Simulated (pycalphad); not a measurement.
CALPHAD calculation (pycalphad, COST 507 light-alloy database (1999)), 1 atm. The database dates from 1999; later assessments differ in places, in temperatures and in the compounds included. Amounts are mole fractions of atoms. Kinetics are ignored, which matters at the lower temperatures.

Question: Give the equilibrium state of Cu-61.89Cr (wt.%) at 700 K.

Answer: 
```
T = 700.00 K, P = 101325 Pa, N = 1 mol of atoms
G = -23670 J/mol, H = 10465 J/mol, S = 48.76 J/(mol K)  (SER reference)
chemical potentials (J/mol): Cu -28187, Cr -21394
phase             fraction      x(Cu)      x(Cr)
BCC_A2              0.6650      1e-14     1.0000
FCC_A1              0.3350     1.0000   2.89e-06
```

Question: Give the equilibrium state of Cu-61.89Cr (wt.%) at 1700 K.

Answer: 
```
T = 1700.00 K, P = 101325 Pa, N = 1 mol of atoms
G = -89540 J/mol, H = 51187 J/mol, S = 82.78 J/(mol K)  (SER reference)
chemical potentials (J/mol): Cu -102322, Cr -83100
phase             fraction      x(Cu)      x(Cr)
BCC_A2              0.6192   4.58e-07     1.0000
LIQUID              0.3808     0.8797     0.1203
```

FCC_A1 is fcc; BCC_A2 is bcc.
